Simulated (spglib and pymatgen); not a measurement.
Space group Fm-3m (No. 225); a = 13.0492 Å, b = 13.0492 Å, c = 13.0492 Å, α = 90.00°, β = 90.00°, γ = 90.00°

```json
[
 {"atom": "Cs", "site": "8c", "symmetry": "-43m", "x": "0.2500", "y": "0.2500", "z": "0.2500"},
 {"atom": "Rb", "site": "4b", "symmetry": "m-3m", "x": "0.5000", "y": "0.5000", "z": "0.5000"},
 {"atom": "Y", "site": "4a", "symmetry": "m-3m", "x": "0.0000", "y": "0.0000", "z": "0.0000"},
 {"atom": "I", "site": "24e", "symmetry": "4m.m", "x": "0.0000", "y": "0.0000", "z": "0.2320"}
]
```

Q: Decompose the zone-centre vibrations into irreducible representations and say which are IR or Raman active.

A: Point group m-3m, 10 atoms in the primitive cell, 30 modes. Γ = A1g + Eg + T1g + 2T2g + 5T1u + T2u. Acoustic: T1u. IR active: 4T1u. Raman active: A1g + Eg + 2T2g. Silent: T1g + T2u. (Labels as in phonopy's character tables, standard setting.)

Coordinates from mp-1112507 of the Materials Project (computed, not measured). (spglib and pymatgen; tolerance 0.01 Å.)
